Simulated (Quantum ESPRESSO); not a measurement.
## Quantum ESPRESSO run on Pt (Fm-3m, 1 atom in the cell): self-consistent single point

Computed with PBEsol, GBRV 1.5 ultrasoft (PBESOL) pseudopotentials (plane waves; Quantum ESPRESSO 7.5).

Input as run:

```fortran
&control
 calculation = 'scf'
 prefix = 'pt'
 outdir = './tmp/'
 pseudo_dir = './'
 tprnfor = .true.
 tstress = .true.
/
&system
 ibrav = 0
 nat = 1
 ntyp = 1
 ecutwfc = 40
 ecutrho = 320
 occupations = 'smearing'
 smearing = 'methfessel-paxton'
 degauss = 0.0073499
/
&electrons
 conv_thr = 1e-10
/
ATOMIC_SPECIES
Pt   195.0840  pt_pbesol_v1.4.uspp.F.UPF
ATOMIC_POSITIONS angstrom
Pt    0.0000000000    0.0000000000    0.0000000000
K_POINTS automatic
19 19 19  1 1 1
CELL_PARAMETERS angstrom
   0.0000000000     1.9420010000     1.9420010000
   1.9420010000     0.0000000000     1.9420010000
   1.9420010000     1.9420010000     0.0000000000
```

Output, abridged:

```
     Message from routine setup:
     using ibrav=0 with symmetry is DISCOURAGED, use correct ibrav instead
     G-vector sticks info
     --------------------
     sticks:   dense  smooth     PW     G-vecs:    dense   smooth      PW
     Sum         595     301    109                 9577     3383     749

     bravais-lattice index     =            0
     lattice parameter (alat)  =       5.1900  a.u.
     unit-cell volume          =      98.8496 (a.u.)^3
     number of atoms/cell      =            1
     number of atomic types    =            1
     number of electrons       =        16.00
     number of Kohn-Sham states=           12
     kinetic-energy cutoff     =      40.0000  Ry
     charge density cutoff     =     320.0000  Ry
     scf convergence threshold =      1.0E-10
     mixing beta               =       0.7000
     number of iterations used =            8  plain     mixing
     Exchange-correlation= SLA  PW   PSX  PSC
                           (   1   4  10   8   0   0   0)

     crystal axes: (cart. coord. in units of alat)
               a(1) = (   0.000000   0.707107   0.707107 )
               a(2) = (   0.707107   0.000000   0.707107 )
               a(3) = (   0.707107   0.707107   0.000000 )

     reciprocal axes: (cart. coord. in units 2 pi/alat)
               b(1) = ( -0.707107  0.707107  0.707107 )
               b(2) = (  0.707107 -0.707107  0.707107 )
               b(3) = (  0.707107  0.707107 -0.707107 )

     ./pt_pbesol_v1.4.uspp.F.UPF
     Pseudo is Ultrasoft + core correction, Zval = 16.0
     Using radial grid of  985 points,  6 beta functions with:
     Q(r) pseudized with  8 coefficients,  rinner =    1.300   1.300   1.300
                                                       1.300   1.300

     atomic species   valence    mass     pseudopotential
     Pt               16.00   195.08400     Pt( 1.00)

     48 Sym. Ops., with inversion, found

   Cartesian axes

     site n.     atom                  positions (alat units)
         1        Pt     tau(   1) = (   0.0000000   0.0000000   0.0000000  )

     number of k points=   670  Methfessel-Paxton smearing, width (Ry)=  0.0073

     Number of k-points >= 100: set verbosity='high' to print them.

     Dense  grid:     9577 G-vectors     FFT dimensions: (  30,  30,  30)

     Smooth grid:     3383 G-vectors     FFT dimensions: (  24,  24,  24)

     Initial potential from superposition of free atoms

     starting charge      15.5000, renormalised to      16.0000

     negative rho (up, down):  1.893E-01 0.000E+00

     Self-consistent Calculation

     iteration #  1     ecut=    40.00 Ry     beta= 0.70
     Davidson diagonalization with overlap
     ethr =  1.00E-02,  avg # of iterations =  4.4

     negative rho (up, down):  1.714E-01 0.000E+00

     total energy              =    -210.30000323 Ry
     estimated scf accuracy    <       0.73552950 Ry

     iteration #  2     ecut=    40.00 Ry     beta= 0.70
     Davidson diagonalization with overlap
     ethr =  4.60E-03,  avg # of iterations =  2.0

     negative rho (up, down):  1.764E-01 0.000E+00

     total energy              =    -210.51199903 Ry
     estimated scf accuracy    <       0.18288116 Ry

     iteration #  3     ecut=    40.00 Ry     beta= 0.70
     Davidson diagonalization with overlap
     ethr =  1.14E-03,  avg # of iterations =  2.0

     negative rho (up, down):  1.755E-01 0.000E+00

     total energy              =    -210.55184556 Ry
     estimated scf accuracy    <       0.00040528 Ry

   [... 2 blocks of this kind left out ...]

     iteration #  6     ecut=    40.00 Ry     beta= 0.70
     Davidson diagonalization with overlap
     ethr =  1.02E-10,  avg # of iterations =  2.3

     negative rho (up, down):  1.757E-01 0.000E+00

     total energy              =    -210.55196413 Ry
     estimated scf accuracy    <          1.2E-09 Ry

     iteration #  7     ecut=    40.00 Ry     beta= 0.70
     Davidson diagonalization with overlap
     ethr =  7.64E-12,  avg # of iterations =  2.1

     negative rho (up, down):  1.757E-01 0.000E+00

     End of self-consistent calculation

     Number of k-points >= 100: set verbosity='high' to print the bands.

     the Fermi energy is    23.2855 ev

!    total energy              =    -210.55196413 Ry
     estimated scf accuracy    <          1.9E-11 Ry
     smearing contrib. (-TS)   =      -0.00001449 Ry
     internal energy E=F+TS    =    -210.55194965 Ry

     The total energy is F=E-TS. E is the sum of the following terms:
     one-electron contribution =     -17.73612739 Ry
     hartree contribution      =      23.81152761 Ry
     xc contribution           =     -56.71281884 Ry
     ewald contribution        =    -159.91453103 Ry

     convergence has been achieved in   7 iterations

     negative rho (up, down):  1.757E-01 0.000E+00

     Forces acting on atoms (cartesian axes, Ry/au):

     atom    1 type  1   force =     0.00000000    0.00000000    0.00000000

     Total force =     0.000000     Total SCF correction =     0.000000

     negative rho (up, down):  1.757E-01 0.000E+00
          total   stress  (Ry/bohr**3)                   (kbar)     P=       62.58
   0.00042539   0.00000000   0.00000000           62.58        0.00        0.00
   0.00000000   0.00042539   0.00000000            0.00       62.58        0.00
   0.00000000   0.00000000   0.00042539            0.00        0.00       62.58

   JOB DONE.
```

The run converged in 7 iterations.

The starting cell comes from a database of computed structures (which also holds hypothetical and non-ambient phases and stackings), without a prior relaxation at this level. Its lattice was rescaled by a random factor within 2.5 % of one. Spin polarisation is off. With a pressure of about 6 GPa the cell is away from its equilibrium volume at this level.

Cost on one core of a shared machine: roughly 60 s.
